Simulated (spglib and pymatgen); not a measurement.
Here is the system:

```
DyCuAs2
1.0
    3.87313     0.00000     0.00000
    0.00000     3.87313     0.00000
    0.00000     0.00000     9.89926
Dy Cu As
2 2 4
Direct
  0.00000   0.50000   0.76322
  0.50000   0.00000   0.23678
  0.50000   0.50000   0.50000
  0.00000   0.00000   0.50000
  0.00000   0.00000   0.00000
  0.50000   0.50000   0.00000
  0.00000   0.50000   0.34199
  0.50000   0.00000   0.65801
```

### Question
Find the space group, the conventional cell and the occupied Wyckoff positions.

### Answer
Tetragonal, point group 4/mmm, Pearson symbol tP8; the primitive cell holds 8 atoms. Sites, in one of the equivalent choices of origin:

Space group P4/nmm, origin choice 1 (No. 129); a = 3.8731 Å, b = 3.8731 Å, c = 9.8993 Å, α = 90.00°, β = 90.00°, γ = 90.00°

| atom | site | symmetry | x | y | z |
|---|---|---|---|---|---|
| Dy | 2c | 4mm | 0.5000 | 0.0000 | 0.2368 |
| Cu | 2b | -4m2 | 0.5000 | 0.5000 | 0.5000 |
| As | 2a | -4m2 | 0.0000 | 0.0000 | 0.0000 |
| As | 2c | 4mm | 0.0000 | 0.5000 | 0.3420 |

Structure: Materials Project mp-10992, relaxed with DFT. By spglib and pymatgen, symprec 0.01 Å.
